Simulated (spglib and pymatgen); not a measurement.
Space group Cmcm (No. 63); a = 8.365 Å, b = 10.221 Å, c = 5.020 Å, α = 90.00°, β = 90.00°, γ = 90.00°

```json
[
 {"atom": "Ca", "site": "8g", "symmetry": "..m", "x": "0.2877", "y": "0.3838", "z": "0.2500"},
 {"atom": "Ca", "site": "4c", "symmetry": "m2m", "x": "0.0000", "y": "0.6076", "z": "0.2500"},
 {"atom": "Mn", "site": "4c", "symmetry": "m2m", "x": "0.0000", "y": "0.1994", "z": "0.2500"},
 {"atom": "N", "site": "8g", "symmetry": "..m", "x": "0.1925", "y": "0.1260", "z": "0.2500"},
 {"atom": "N", "site": "4c", "symmetry": "m2m", "x": "0.0000", "y": "0.3744", "z": "0.2500"}
]
```

Task: Which lines does a powder of this crystal give with Cu Kα1 radiation (λ = 1.54056 Å)?

Result: Simulated powder pattern, Cu Kα1, λ = 1.54056 Å (kinematic, ideal powder, no thermal factors, no anomalous dispersion; the 30 strongest lines at most, above 1 %, up to 2θ = 90°):

| 2θ (°) | d (Å) | I/Imax (%) | hkl |
|---|---|---|---|
| 17.34 | 5.111 | 7.1 | (020) |
| 22.39 | 3.967 | 21 | (111) |
| 27.54 | 3.237 | 12 | (220) |
| 28.26 | 3.155 | 7.3 | (130) |
| 32.90 | 2.720 | 100 | (221) |
| 33.28 | 2.690 | 25 | (310) |
| 33.52 | 2.671 | 35 | (131) |
| 35.09 | 2.555 | 33 | (040) |
| 35.75 | 2.510 | 75 | (002) |
| 37.92 | 2.371 | 16 | (311) |
| 39.54 | 2.277 | 6.6 | (041) |
| 41.37 | 2.181 | 6.5 | (240) |
| 43.23 | 2.091 | 23 | (400) |
| 45.65 | 1.986 | 9.7 | (150) |
| 45.71 | 1.983 | 5.6 | (222) |
| 49.64 | 1.835 | 14 | (312) |
| 50.96 | 1.791 | 19 | (042) |
| 55.71 | 1.649 | 21 | (350) |
| 55.80 | 1.646 | 4.8 | (242) |
| 56.85 | 1.618 | 4.8 | (440) |
| 57.04 | 1.613 | 5.3 | (061) |
| 57.30 | 1.607 | 18 | (402) |
| 59.29 | 1.557 | 8.1 | (152) |
| 62.43 | 1.486 | 15 | (223) |
| 62.81 | 1.478 | 5.3 | (133) |
| 64.74 | 1.439 | 11 | (531) |
| 67.71 | 1.383 | 5.1 | (171) |
| 67.98 | 1.378 | 21 | (352) |
| 68.99 | 1.360 | 4.9 | (442) |
| 75.73 | 1.255 | 6.1 | (004) |

The structure is the DFT-relaxed one (GGA, GGA+U or r2SCAN) of Materials Project entry mp-14763. Analysis: spglib and pymatgen, 0.01 Å.
